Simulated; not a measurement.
**Input and output of a self-consistent single point for AlP (P6_3mc, 4 atoms in the cell) (unnamed code)**

Method of the run: HSE06, default PAW files made with PBE (plane waves; the unnamed code).

The input file:

Input for the unnamed code:
```yaml
crystal:
  lattice:
    - [3.86348000, 0.00000000, 0.00000000]
    - [-1.93174000, 3.34587200, 0.00000000]
    - [0.00000000, 0.00000000, 6.34144000]
  atoms:
    - { symbol: Al, position_ang: [-0.00000193, 2.23058245, 0.00044390] }
    - { symbol: Al, position_ang: [1.93174193, 1.11528955, 3.17116390] }
    - { symbol: P, position_ang: [-0.00000193, 2.23058245, 2.37759610] }
    - { symbol: P, position_ang: [1.93174193, 1.11528955, 5.54831610] }
basis:
  ecutwfc: 420.0
kpoints:
  mp_grid: { grid: [8, 8, 4] }
hamiltonian:
  xc: hse06
  pseudopotentials: { kind: paw }
scf:
  occupations: { method: gaussian, width: 0.05 }
output:
  forces: true
  eigenvalues: true
  stress: true
```

Output, abridged:

```
WARN the atoms were moved onto the symmetric positions of the space group found under crystal.symmetry.tolerance 1.0e-5 (fractional …
WARN output.stress: scf.convergence.dr2_threshold = 1e-7 eV (the SCF's general default) is looser than the 4e-10 eV advised for a printed stress (1e-10 eV for …
WARN output.stress: scf.exx.energy_threshold = 1e-6 eV is looser than the 4e-8 eV advised for a stress under a hybrid functional (1e-8 eV for each atom of the …
WARN dft: RAYON_NUM_THREADS=1 ignored (pool sized by the plan → 1); use --threads N
Pseudopotentials: kind: paw
Pseudopotential: Al, paw, valence charge 3
Pseudopotential: P, paw, valence charge 5
Crystal: 4 atoms, lattice volume = 81.974 Å³
Basis set: ecut = 420 eV, 1617 PW (Γ), exchange–correlation on 54×54×90 points (8 copies of the dense FFT grid, shifted against one another)
Bands: 12, of which v1, the nominal top of the filled ones, is band 8 counted from 1 (7 counted from 0)
Symmetry: 12 space group operations
Space group: P63mc (ITA 186), of the structure as read, at distance tolerance 4.3e-5 Å
k-points: 30 of 256 (time reversal used)
PAW frozen core: Al, regenerated for the run's functional, and the local potential with it
PAW frozen core: P, regenerated for the run's functional, and the local potential with it
Initial density: superposition of atomic densities (neutral atoms: chi_scale 0, normalization atom), corrected by the library's trained network
Initial wavefunctions: pseudopotential atomic-orbital guess
Eigensolver: davidson
Functional: x = pbe(κ = 0.804, μ = 0.2195149727645171), c = pbe(β = 0.06672455060314922), warm-up for x = pbe(κ = 0.804, μ = 0.2195149727645171) + 0.25 (exact − pbe) at short range (hse, ω = 0.20786987370883472 Å⁻¹), c = pbe(β = [...]
   [... inner SCF lines left out ...]
SCF 1 stopped early in 2 iterations: F = -2588.851502 eV  dr2 = 6.19e-5
Functional: x = pbe(κ = 0.804, μ = 0.2195149727645171) + 0.25 (exact − pbe) at short range (hse, ω = 0.20786987370883472 Å⁻¹), c = pbe(β = 0.06672455060314922); HSE06 as pw.x's `hse` composes it (authors' and Libxc's form: `xc: wpbeh`)
Exchange kernel: α = 0.2500, screened, ω = 0.2079 Å⁻¹, Wigner–Seitz truncation, v(0) = 1046.9089 eV·Å³, q-mesh 8×8×4, nearest image of the exchange supercell L = 25.37 Å, pair-density grid 18×18×30, without the augmentation charges, whose exchange [...]
SCF 2 stopped early in 6 iterations: F = -2590.876493 eV  dr2 = 2.88e-7
hybrid outer 1: dexx = +5.588e-3 eV, tail = 3.00e-6 eV
Exchange kernel: α = 0.2500, screened, ω = 0.2079 Å⁻¹, Wigner–Seitz truncation, v(0) = 1046.9089 eV·Å³, q-mesh 8×8×4, nearest image of the exchange supercell L = 25.37 Å, pair-density grid 18×18×30, without the augmentation charges, whose exchange [...]
SCF 3 converged in 4 iterations: F = -2590.876518 eV  dr2 = 1.08e-10
hybrid outer 2: dexx = +1.383e-7 eV, tail = 7.86e-10 eV, Δε = 8.88e-4 eV (about 1.45e-5 eV left of the loop's levels), ΔF = 1.93e-4 eV/Å (tail 3.63e-5)
solve of the band table under the exchange operator …
hybrid SCF converged: 2 outer / 10 inner (+2 warm-up), last move |dexx| = 1.38e-7 eV, tail = 7.86e-10 eV
Stability not checked (fock_operator)
Free energy (F): -2590.876518 eV
Frozen-core exchange: fock
Harris-Foulkes:  -2590.876518 eV  (|F-HF|=5.73e-11)
Internal energy: -2590.876518 eV  (E = F + TS)
E sigma→0 (E₀):  -2590.876518 eV
Fermi energy:    5.952772 eV
--- Per-component energies (eV) ---
  E_band       = -5.905588
  E_kinetic    = 187.627511
  E_local      = -165.545857  (includes V_loc(G=0)·N_el)
  E_nonlocal   = 87.594834
  E_hartree    = 50.986579
  E_xc         = -165.971142
  E_vxc        = -147.108858  (∫ρ·V_xc dr)
  E_exx        = -23.703107  (= α·E_x^exact, valence–valence)
  E_paw        = -2088.802623  (= ΣΔE_a)
  E_vpaw       = -23.040124  (= ΣTr[D̂ρ^β])
  E_aug_tail   = 0.000002  (compensation charges beyond the density's cutoff)
  E_ewald      = -472.821714
  E_core_change = -0.241000  (= ΣΔE_core)
  E_smearing   = -0.000000  (= −TS)
  E_closure    = 0.000000  (closes the sum)
  Σ components = -2590.876518   (vs F -2590.876518, Δ=0.00e0)
--- Forces (eV/Å), atoms counted from 1 ---
  atom   1  Al     0.00000000     0.00000000    -0.00336204
  atom   2  Al    -0.00000000     0.00000000    -0.00336204
  atom   3  P      0.00000000    -0.00000000     0.00336910
  atom   4  P      0.00000000    -0.00000000     0.00336910
  max |Σ_I F_I| component: 1.41e-5 eV/Å
--- Stress (GPa, compression-positive) ---
        0.148312       0.000000      -0.000000
        0.000000       0.148312       0.000000
        0.000000       0.000000       0.149440
  P = ⅓ Tr σ = 0.1487 GPa (1.487 kbar)
  The stress holds the Pulay correction. Without it, at fixed plane waves, as pw.x and ABINIT print it: P = 0.1163 GPa
--- Band table (eV; the first three rows and the last of 30) ---
  k-point 0: bands = ["-8.2168", "-6.3732", "-1.5623", "3.5939", "3.5939", "4.4945", "4.6221", "4.6221", "7.8500", "8.8150", "9.7671", "9.7671"]
  k-point 1: bands = ["-8.0275", "-6.7784", "-0.7725", "3.1974", "3.7214", "3.7214", "4.4432", "4.4432", "8.0797", "9.4766", "9.8804", "9.8804"]
  k-point 2: bands = ["-7.4944", "-7.4944", "1.0510", "1.0510", "4.0572", "4.0572", "4.0572", "4.0572", "8.7261", "8.7261", "10.3099", "10.3099"]
  k-point 29: bands = ["-5.8364", "-5.8364", "-1.1804", "-1.1804", "1.0818", "1.0818", "3.2271", "3.2271", "8.4868", "8.4868", "10.3110", "10.3110"]
```

The run converged, with 12 iterations in all over 3 SCF loops.

The starting cell comes from a database of computed structures (which also holds hypothetical and non-ambient phases and stackings), without a prior relaxation at this level. The unnamed code's pressure includes its estimate of the finite-basis (Pulay) stress.

Cost on one core of a shared machine: roughly 3 min.
